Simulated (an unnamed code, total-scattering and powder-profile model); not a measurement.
**What differs between two samples of CdP3?**

Space group C2/m (no. 12), a = 10.5176 Å, b = 7.6667 Å, c = 4.8440 Å, β = 90.50°.

```
site  atom       x       y       z
  4i    Cd  0.7419     1/2  0.7059
  8j     P  0.9055  0.2776  0.4035
  4i     P  0.9075     1/2  0.1139
```

A made-up structure: cell and coordinates come from a PBE relaxation of a made-up starting structure.

Simulated profile: kinematic lines, pseudo-Voigt shape with a Gaussian part from the instrument and a Lorentzian part 0.9λ/(D cos θ) + 4ε tan θ from the sample; no absorption or asymmetry.

Set-up: Cu Kα1+Kα2 X-rays, λ = 1.5406 Å (Kα1); 10° to 45° in steps of 0.013°; instrument width H² = U tan²θ + V tan θ + W with U = 0.0265, V = -0.00537, W = 0.0117 deg²; strongest peak 10000 counts, Poisson noise, background 1 % of it at low angle.

Reference scan (large, strain-free, randomly oriented crystallites), peaks as picked:

```
2θ (°)  height  FWHM (°)
14.296    24.7     0.115
16.859    43.7     0.119
18.311    24.1     0.118
23.242   100.0     0.199
24.878     5.1     0.092
25.097    18.9     0.137
27.997     0.5     0.143
28.814    52.7     0.146
29.715     5.3     0.149
33.514    43.0     0.156
33.764    33.8     0.120
34.403     7.4     0.309
37.100     4.1     0.159
38.831     0.5     0.208
40.014     9.2     0.208
40.825    31.2     0.209
41.135     2.8     0.115
41.625    17.6     0.178
44.208    10.1     0.189
44.640     3.7     0.187
```

Second sample, same set-up:

```
2θ (°)  height  FWHM (°)
14.301    17.0     0.404
16.860    30.5     0.432
18.323    17.4     0.364
23.270   100.0     0.485
25.089    18.3     0.421
28.826    42.1     0.447
29.674     7.1     0.143
33.607    51.4     0.674
37.092     3.9     0.440
40.015    12.9     0.224
40.838    35.9     0.570
41.637    18.7     0.249
44.241    10.3     0.561
```

Picked widths are read at half the prominence, so those of peaks with close neighbours or at the end of the range are artefacts.

With this source every line has a Kα2 partner of half the height 0.285° tan θ higher; where the pair is resolved both are picked and the widths read narrow. Widths of the Kα1 components of isolated lines, as a doublet fit would give them without noise (reference, second sample): 110 0.107° and 0.428°, 200 0.107° and 0.429°, 001 0.107° and 0.430°, 002 0.114° and 0.449°.

**Question.** What is different about the second sample, and by how much?

The peaks are wider. Take the Kα1 widths H, against H₀ of the reference:

| hkl | 2θ (°) | H (°) | H₀ (°) | β cos θ (10⁻³) | 4 sin θ |
| --- | --- | --- | --- | --- | --- |
| 110 | 14.28 | 0.428 | 0.107 | 6.954 | 0.497 |
| 200 | 16.85 | 0.429 | 0.107 | 6.953 | 0.586 |
| 001 | 18.30 | 0.430 | 0.107 | 6.955 | 0.636 |
| 002 | 37.09 | 0.449 | 0.114 | 6.955 | 1.272 |

With β = H − H₀²/H in radians, a Williamson–Hall line β cos θ = 0.9λ/D + 4ε sin θ has intercept 6.954×10⁻³ and slope 0.001×10⁻³, so D ≈ 20 nm and no strain shows.

The simulation used crystallites of 20 nm.

Cost of the run (unnamed code, cell relaxation, PBE, CdP3, 8 atoms, k-mesh 5×5×7, cutoff 420 eV): 75 s of wall time on 4 threads of Intel Xeon Platinum 8581C at 2.10GHz (Emerald Rapids), shared host.

[Logs are printed without paths, hosts, clocks, repeated set-up lines and the standing remarks that a program may print on its own settings, such as how far it seeks lower states.]

[A formula made up here can match a known compound.]
